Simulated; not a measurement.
Relaxation path of [Ge(Me)3Cl]+ (intended: bonds 1 Cl–Ge, 3 C–Ge, 9 C–H) (torsions set: C1-Ge2-C3-H9 = 180 deg, C1-Ge2-C4-H12 = 90 deg). Method: PBE0/def2-TZVP, unrestricted.

```xyz
14

C     -0.6376     1.7313    -0.5077
Ge     0.0707     0.0987     0.3885
C      1.8161    -0.4762    -0.3828
C     -1.2674    -1.3794     0.4211
Cl     0.4517     0.6343     2.4186
H     -0.8842     1.5198    -1.5438
H     -1.5324     2.0861    -0.0050
H      0.1037     2.5259    -0.4860
H      2.1782    -1.3665     0.1235
H      1.7119    -0.6995    -1.4404
H      2.5593     0.3077    -0.2677
H     -1.1706    -1.9985    -0.4659
H     -2.2762    -0.9777     0.4514
H     -1.1229    -2.0061     1.2961
```
Charge +1, spin multiplicity 2.

Energy above the end point at the optimiser's evaluations (trial steps that it rejected included):

(evaluation, kcal/mol): (1, 13.49); (2, 5.96); (3, 3.02); (4, 1.44); (5, 0.53); (6, 0.19); (8, 0.03); (9, 0.01); (10, 0.01); (11, 0.00); (12, 0.00); (13, 0.00)

Distances along the way (Å):

```tsv
evaluation	C1–Ge2	Ge2–C4	Ge2–C3
1	1.99	1.99	1.99
3	2.11	1.92	1.98
5	2.32	1.92	1.92
8	2.29	1.93	1.93
10	2.29	1.93	1.93
13	2.29	1.93	1.93
```

Outcome: the intended bonds are there; minimum (Cs). <S²> = 0.76.
